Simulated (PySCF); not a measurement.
Gas-phase reaction: 2 H3SiPH2 + 2 H ⇌ 2 PH3 + Si2H6

Method: PySCF energies plus ideal-gas RRHO corrections (1 bar). † marks an energy on the PBE0/def2-TZVP geometry and frequencies; other levels use their own. CCSD(T) freezes the core. 6-31G* has spherical d functions here. Open shells (unrestricted): H (multiplicity 2); the rest are closed-shell singlets. B3LYP is the form with VWN-RPA correlation. CCSD(T) isn't extrapolated to the basis-set limit; its ΔH°(298 K) is -410.9 kJ in def2-SVP and -414.7 kJ in def2-TZVPP. The harmonic model lacks anharmonicity and excited electronic states, which grow with temperature; levels with a mode under 35 cm⁻¹ are left out. Internal rotation in H3SiPH2, Si2H6 is treated as a harmonic vibration of one conformer, which makes the entropy rough.

ΔH° and ΔS° at 298 K: B3LYP/def2-TZVP† -427 kJ, -94 J/K; CCSD(T)/def2-TZVPP† -415 kJ, -94 J/K; HF/6-31G* -322 kJ, -94 J/K; HF/def2-TZVP† -330 kJ, -94 J/K; PBE/def2-TZVP† -393 kJ, -94 J/K; PBE0/def2-QZVP† -395 kJ, -94 J/K.

Problem. With the heat capacities included, give log10 K (1 bar) at 500, 600, 1400, 1600, 1800 K from B3LYP/def2-TZVP†, CCSD(T)/def2-TZVPP†, HF/6-31G*, HF/def2-TZVP†, PBE/def2-TZVP†, PBE0/def2-QZVP†.

Solution. 
```csv
T (K),B3LYP/def2-TZVP†,CCSD(T)/def2-TZVPP†,HF/6-31G*,HF/def2-TZVP†,PBE/def2-TZVP†,PBE0/def2-QZVP†
500,39.5,38.2,28.6,29.3,36.0,36.2
600,32.0,30.9,22.8,23.5,29.0,29.2
1400,9.9,9.4,6.0,6.3,8.6,8.7
1600,7.8,7.4,4.3,4.6,6.7,6.7
1800,6.1,5.7,3.1,3.3,5.1,5.2
```
